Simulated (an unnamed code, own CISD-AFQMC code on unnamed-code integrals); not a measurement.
AlCl, SMILES `[Al][Cl]` (lower singlet) (charge 0, multiplicity 1). This singlet lies 2.96 eV below the relaxed triplet at the level composite: frozen-core CCSD(T) with HF/cc-pV5Z and the correlation energy extrapolated as X^-3 from cc-pVQZ and cc-pV5Z, plus CCSDT(Q) minus CCSD(T) in cc-pVTZ // B3LYP-D3(BJ)/def2-TZVP (unnamed code).

Cartesian coordinates (Å):
SMILES: [Al][Cl]
```xyz
2

Al     1.0801     0.0000     0.0000
Cl    -1.0801     0.0000     0.0000
```
Charge 0, multiplicity 1.

Frozen-core correlation energies in cc-pVDZ at a geometry from B3LYP-D3(BJ)/def2-TZVP, on an HF energy of -701.48556 Ha (<S^2> = 0.00). Wave-function levels are from the unnamed code, the walk from an own CISD-AFQMC code on the unnamed code integrals (time step 0.005/Ha, trial state from CCSD amplitudes, largest double 0.10).

```csv
level,correlation energy (mHa)
MP2,-178.1
CCSD,-202.1
CCSD(T),-206.7
CCSDTQ,-207.7
```

Q: What correlation energy does phaseless AFQMC give, and where does it lie among these levels?

A: -207.7 ± 0.2 mHa (one standard error). AFQMC minus each level: MP2 -29.6 mHa, CCSD -5.6 mHa, CCSD(T) -1.1 mHa, CCSDTQ -0.1 mHa.
